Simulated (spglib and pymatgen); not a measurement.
# EuCu$_{9}$Sn$_{4}$ in I4/mcm

Space group I4/mcm (No. 140); a = 8.670 Å, b = 8.670 Å, c = 12.465 Å, α = 90.00°, β = 90.00°, γ = 90.00°

```csv
atom,site,symmetry,x,y,z
Eu,4a,422,0.0000,0.0000,0.2500
Cu,16l,..m,0.1082,0.3918,0.1739
Cu,16k,m..,0.0549,0.2012,0.0000
Cu,4d,m.mm,0.0000,0.5000,0.0000
Sn,16l,..m,0.3145,0.1855,0.1265
```

### Question
How many optical modes are there at Γ, of which symmetry, and which show in IR and Raman spectra?

### Answer
Point group 4/mmm, 28 atoms in the primitive cell, 84 modes. Γ = 6A1g + 5A2g + 4B1g + 6B2g + 9Eg + 3A1u + 7A2u + 6B1u + 3B2u + 13Eu. Acoustic: A2u + Eu. IR active: 6A2u + 12Eu. Raman active: 6A1g + 4B1g + 6B2g + 9Eg. Silent: 5A2g + 3A1u + 6B1u + 3B2u. (Labels as in phonopy's character tables, standard setting.)

The structure is the DFT-relaxed one (GGA, GGA+U or r2SCAN) of Materials Project entry mp-568497. Worked out with spglib and pymatgen to 0.01 Å.
